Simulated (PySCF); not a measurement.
Mg(iPr)(SH), C3H8MgS, SMILES C[CH](C)[Mg][SH] (CAM-B3LYP/def2-SVP optimised geometry):

```
13

Mg    -0.699     0.606     0.000
C      1.410     0.606     0.000
C      2.010     1.182    -1.288
C      2.006    -0.772     0.308
H      1.697     1.282     0.828
H      3.115     1.215    -1.243
H      1.756     0.572    -2.173
H      1.668     2.209    -1.497
H      1.661    -1.181     1.272
H      3.111    -0.738     0.352
H      1.752    -1.517    -0.466
S     -3.010     0.584    -0.027
H     -3.115     1.517     0.945
```

Level of theory: CAM-B3LYP/def2-TZVP in PySCF.

Problem. What are the frontier orbital energies and the dipole moment?

Solution. HOMO-2 -9.48 eV, HOMO-1 -8.22 eV, HOMO -7.72 eV, LUMO -0.27 eV, LUMO+1 0.40 eV; dipole moment 1.89 D.

Meta-Löwdin charges at CAM-B3LYP/def2-TZVP: Mg1 1.26, C2 -0.55, C3 -0.32, C4 -0.32, H5 0.08, H6 0.09, H7 0.09, H8 0.10, H9 0.10, H10 0.09, H11 0.09, S12 -0.79, H13 0.09.
